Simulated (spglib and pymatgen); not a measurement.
```
CELL_PARAMETERS angstrom
      3.49652     0.00000     0.00000
      0.00000     3.49652     0.00000
      0.00000     0.00000     3.49652
ATOMIC_POSITIONS crystal
  Co 0.50000 0.50000 0.00000
  Co 0.00000 0.50000 0.50000
  Co 0.50000 0.00000 0.50000
  Ni 0.00000 0.00000 0.00000
```

Question: Write the same structure as an XYZ file.

Answer: 
```xyz
4
Lattice="3.4965 0.0000 0.0000 0.0000 3.4965 0.0000 0.0000 0.0000 3.4965" Properties=species:S:1:pos:R:3 pbc="T T T"
Co     1.7483     1.7483     0.0000
Co     0.0000     1.7483     1.7483
Co     1.7483     0.0000     1.7483
Ni     0.0000     0.0000     0.0000
```

The structure is the DFT-relaxed one (GGA, GGA+U or r2SCAN) of Materials Project entry mp-1008349. Analysis: spglib and pymatgen, 0.01 Å.
